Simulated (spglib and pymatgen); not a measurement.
**Ba(MgSn)2: one structure**

```cif
data_Ba4Mg8Sn8
_chemical_formula_sum 'Ba4 Mg8 Sn8'
_space_group_name_H-M_alt 'P4/nmm :1'
_space_group_IT_number 129
_space_group_name_Hall 'P 4ab 2ab -1ab'
_cell_length_a 4.92196
_cell_length_b 4.92196
_cell_length_c 24.33244
_cell_angle_alpha 90.000
_cell_angle_beta 90.000
_cell_angle_gamma 90.000
loop_
_space_group_symop_operation_xyz
  'x, y, z'
  '-y+1/2, x+1/2, z'
  '-x, -y, z'
  'y+1/2, -x+1/2, z'
  'x+1/2, -y+1/2, -z'
  '-y, -x, -z'
  '-x+1/2, y+1/2, -z'
  'y, x, -z'
  '-x+1/2, -y+1/2, -z'
  'y, -x, -z'
  'x+1/2, y+1/2, -z'
  '-y, x, -z'
  '-x, y, z'
  'y+1/2, x+1/2, z'
  'x, -y, z'
  '-y+1/2, -x+1/2, z'
loop_
_atom_site_label
_atom_site_type_symbol
_atom_site_symmetry_multiplicity
_atom_site_Wyckoff_symbol
_atom_site_fract_x
_atom_site_fract_y
_atom_site_fract_z
_atom_site_occupancy
Ba1 Ba 2 c 0.00000 0.50000 0.37900 1
Ba2 Ba 2 c 0.50000 0.00000 0.12850 1
Mg1 Mg 4 f 0.00000 0.00000 0.25170 1
Mg2 Mg 2 a 0.00000 0.00000 0.00000 1
Mg3 Mg 2 c 0.50000 0.00000 0.43440 1
Sn1 Sn 2 c 0.50000 0.00000 0.31780 1
Sn2 Sn 2 b 0.50000 0.50000 0.50000 1
Sn3 Sn 2 c 0.00000 0.50000 0.18490 1
Sn4 Sn 2 c 0.00000 0.50000 0.06580 1
```

Which lines does a powder of this crystal give with Ag Kα radiation (λ = 0.560885 Å)?

Simulated powder pattern, Ag Kα, λ = 0.560885 Å (kinematic, ideal powder, no thermal factors, no anomalous dispersion; the 30 strongest lines at most, above 1 %, up to 2θ = 30°):

| 2θ (°) | d (Å) | I/Imax (%) | hkl |
|---|---|---|---|
| 7.64 | 4.208 | 7.6 | (103) |
| 8.41 | 3.826 | 5.9 | (104) |
| 9.24 | 3.480 | 54 | (110) |
| 9.30 | 3.461 | 6.7 | (105) |
| 9.34 | 3.445 | 16 | (111) |
| 9.62 | 3.346 | 12 | (112) |
| 10.28 | 3.130 | 100 | (106) |
| 10.65 | 3.021 | 93 | (114) |
| 13.09 | 2.461 | 80 | (200) |
| 14.07 | 2.290 | 18 | (118) |
| 14.77 | 2.181 | 55 | (1 0 10) |
| 16.67 | 1.935 | 56 | (216) |
| 18.42 | 1.752 | 10 | (1 1 12) |
| 18.55 | 1.740 | 31 | (220) |
| 19.79 | 1.632 | 48 | (2 1 10) |
| 20.76 | 1.556 | 14 | (310)+(227) |
| 21.25 | 1.521 | 23 | (306)+(0 0 16) |
| 21.44 | 1.508 | 27 | (314) |
| 23.22 | 1.394 | 7.3 | (1 1 16) |
| 23.35 | 1.386 | 8.1 | (318) |
| 23.79 | 1.360 | 14 | (3 0 10) |
| 25.04 | 1.294 | 39 | (2 0 16)+(326) |
| 26.26 | 1.235 | 7.0 | (3 1 12) |
| 26.35 | 1.230 | 10 | (400) |
| 27.25 | 1.191 | 18 | (3 2 10) |
| 28.27 | 1.148 | 8.6 | (1 1 20)+(333) |
| 28.35 | 1.145 | 26 | (2 2 16)+(416) |
| 28.49 | 1.140 | 5.5 | (334) |
| 29.52 | 1.101 | 14 | (420)+(337) |
| 29.88 | 1.088 | 6.6 | (3 1 16) |

Structure: Materials Project mp-29622, relaxed with DFT. (spglib and pymatgen; tolerance 0.01 Å.)
